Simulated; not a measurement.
Run on Ru (P-3m1, 2 atoms in the cell): relaxation of the atoms.

Method of the run: PBE (plane waves, PAW).

The change in words: one atom moved by 0.15 angstrom; relax: default → atoms; relax.f_tol: default → 0.05 eV/Å. Reference geometry:
```
CELL_PARAMETERS angstrom
      1.35093    -2.33989     0.00000
      1.35093     2.33989     0.00000
      0.00000     0.00000     4.26716
ATOMIC_POSITIONS crystal
  Ru 0.33333 0.66667 0.25000
  Ru 0.66667 0.33333 0.75000
```

Reference input (self-consistent single point, DFT, PBE, plane waves, default PAW files): basis.ecutwfc = 420 eV; kpoints.mp_grid.grid = 14 14 8; hamiltonian.xc = pbe; hamiltonian.pseudopotentials = {kind: paw} (the program's default PAW files); scf.occupations.method = fermi_dirac; scf.occupations.width = 0.1 eV. This run's input differs from it in these lines:

Input for the program:
```diff
@@ -7,4 +7,4 @@
   atoms:
-    - { symbol: Ru, position_ang: [1.35093500, 0.77996268, 1.06679000] }
-    - { symbol: Ru, position_ang: [1.35093500, -0.77996268, 3.20037000] }
+    - { symbol: Ru, position_ang: [1.35093500, 0.77996423, 1.21678921] }
+    - { symbol: Ru, position_ang: [1.35093500, -0.77996423, 3.20037000] }
 basis:
@@ -18,2 +18,4 @@
   occupations: { method: fermi_dirac, width: 0.1 }
+relax:
+  f_tol: 0.05
 output:
```

Log, with long lists cut:

```
   [... SCF lines of the steps left out ...]
relax step   1: F+E_penalty+E_count = -11757.23830227 eV  Δ(F+E_penalty+E_count) = +0.000e0 eV  max|allowed force component| = 2.097e0 eV/Å  Δτ_max = 0.0000 Å  (6 SCF iters, dr2 threshold 6.25e-5 eV, accepted)
relax step   2: F+E_penalty+E_count = -11757.39080611 eV  Δ(F+E_penalty+E_count) = -1.525e-1 eV  max|allowed force component| = 3.489e-2 eV/Å  Δτ_max = 0.0763 Å  (6 SCF iters, dr2 threshold 1.00e-4 eV, accepted)
relax step   3: F+E_penalty+E_count = -11757.39080611 eV  Δ(F+E_penalty+E_count) = -1.295e-9 eV  max|allowed force component| = 3.491e-2 eV/Å  Δτ_max = 0.0000 Å  (6 SCF iters, accepted)
the relaxation is at rest under the 12 symmetry operations that the run kept from its start: a minimum is not shown …
Stability not checked: this state was not tested for a lower state beside it, because too few of the mixer's solves of this state at the end of the SCF gave a …
Free energy (F): -11757.390806 eV
Internal energy: -11757.333646 eV  (E = F + TS)
E sigma→0 (E₀):  -11757.362226 eV
Entropy (-TS):   -0.057160 eV (-28.580 meV/atom)
Fermi energy:    23.717974 eV
--- Forces (eV/Å), atoms counted from 1 ---
  atom   1  Ru    -0.00000000     0.00000000     0.03490714
   [... lines left out ...]
--- Relaxed structure (3 steps of the walk, 3 accepted, 0 SCFs on fresh bases) ---
  F+E_penalty+E_count = -11757.39080611 eV   max|allowed force component| = 3.491e-2 eV/Å
  atoms:
    - { symbol: Ru, position: [0.3333333333333335, 0.6666666666666667, 0.2672636848425907] }
    - { symbol: Ru, position: [0.6666666666666667, 0.3333333333333335, 0.7678883155511135] }
```

The run converged.  The full log also holds: “iter 2 did not close the SCF: its close was put off for the readings that it lacked (scf_convergence_deferred on its scf_iter line)”. The full log also holds: “iter 3 did not close the SCF: its close was put off for the readings that it lacked (scf_convergence_deferred on its scf_iter line)”.

Summary of the result:
Free energy E − TS (on the zero of these files): -11757.3908 eV
Fermi level (on the code's own zero): 23.72 eV
Pressure: 6.94 GPa
Largest force (vector length): 0.035 eV/Å
Relaxation steps: 3

The starting cell has typed, rounded lattice constants, without a prior relaxation at this level. Its lattice was rescaled by up to half a per cent. For this run, on top of that: one atom moved by 0.15 angstrom. Spin polarisation is off. The relaxation keeps the symmetry of its start, so its end need not be a minimum. The program's pressure includes its estimate of the finite-basis (Pulay) stress.
